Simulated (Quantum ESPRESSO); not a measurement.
Space group R-3m, hexagonal axes (No. 166); a = 3.9844 Å, b = 3.9844 Å, c = 19.0017 Å, α = 90.00°, β = 90.00°, γ = 120.00°

| atom | site | symmetry | x | y | z |
|---|---|---|---|---|---|
| Li | 3b | -3m | 0.0000 | 0.0000 | 0.5000 |
| Se | 6c | 3m | 0.0000 | 0.0000 | 0.2474 |
| Y | 3a | -3m | 0.0000 | 0.0000 | 0.0000 |
(The calculation used a cell of 4 atoms; values per cell refer to that cell.)

The PBEsol cell relaxed from Materials Project entry mp-15794 was given an isotropic strain of -0.7 % on all lattice vectors, and the atoms were relaxed again.

What does PBEsol (pw.x of Quantum ESPRESSO, ONCV potentials, scalar-relativistic) give for the electronic structure near the Fermi level?

The PBEsol gap is indirect, 1.25 eV, from Γ to F; the smallest direct gap is 2.53 eV. Spin-orbit splittings are left out.

The structure is a Materials Project entry; no match was found in the copy of COD used, and its stability was not checked.
